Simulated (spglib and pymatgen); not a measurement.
Simulated powder pattern, Cu Kα1, λ = 1.54056 Å (kinematic, ideal powder, no thermal factors, no anomalous dispersion; the 14 strongest lines at most, above 1 %, up to 2θ = 90°):

```tsv
2θ (°)	I/Imax (%)
33.36	16
35.07	32
37.33	85
38.76	100
41.73	87
42.36	14
43.18	83
44.31	14
45.36	15
48.86	13
57.08	20
63.53	19
66.79	18
80.87	13
```

### Question
To which candidate does the pattern belong?
A. SiO2, Ima2 (No. 46), a = 9.8787 Å, b = 8.5164 Å, c = 5.1014 Å, α = β = γ = 90.00°
B. Ti5Si4, P4₁2₁2 (No. 92), a = b = 6.6890 Å, c = 12.1576 Å, α = β = γ = 90.00°
C. SiO2, Ama2 (No. 40), a = 8.2771 Å, b = 8.8087 Å, c = 4.9620 Å, α = β = γ = 90.00°
D. TiO2, C2/c (No. 15), a = 5.4121 Å, b = 5.4133 Å, c = 5.4720 Å, α = γ = 90.00°, β = 118.77°

### Answer
B, Ti5Si4, P4₁2₁2 (No. 92), a = b = 6.6890 Å, c = 12.1576 Å, α = β = γ = 90.00°

Other candidates: TiO2, DFT-relaxed, Materials Project mp-34688; SiO2, DFT-relaxed, Materials Project mp-554573; SiO2, DFT-relaxed, Materials Project mp-555251.

The structure is the DFT-relaxed one (GGA, GGA+U or r2SCAN) of Materials Project entry mp-505527. By spglib and pymatgen, symprec 0.01 Å.
